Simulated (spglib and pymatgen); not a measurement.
Y$_{3}$Tm in P6₃/mmc

Space group P6₃/mmc (No. 194); a = b = 7.227 Å, c = 5.822 Å, α = β = 90.00°, γ = 120.00°

```
atom  site  symmetry       x       y       z
----  ----  --------  ------  ------  ------
Y       6h       mm2  0.1678  0.3356  0.2500
Tm      2d      -6m2  0.6667  0.3333  0.2500
```

In the conventional cell, repeated periodically, the Y atom at (0.1678, 0.3356, 0.2500) of the first cell is removed; no atom relaxes.

### Question
Which space group has the crystal after this change?

### Answer
Orthorhombic, point group mm2 (order 4, from 24), Pearson symbol oS14. (No energy is implied.) Sites in one of the equivalent settings:

Space group Amm2 (No. 38); a = 5.8223 Å, b = 7.2273 Å, c = 12.5181 Å, α = 90.00°, β = 90.00°, γ = 90.00°

```csv
atom,site,symmetry,x,y,z
Y,2b,mm2,0.5000,0.5000,0.3322
Y,4e,m..,0.5000,0.2517,0.0839
Y,4d,m..,0.0000,0.2483,0.4161
Tm,2b,mm2,0.5000,0.5000,0.8333
Tm,2a,mm2,0.0000,0.0000,0.6667
```

Coordinates from mp-981249 of the Materials Project (computed, not measured). Analysis: spglib and pymatgen, 0.01 Å.
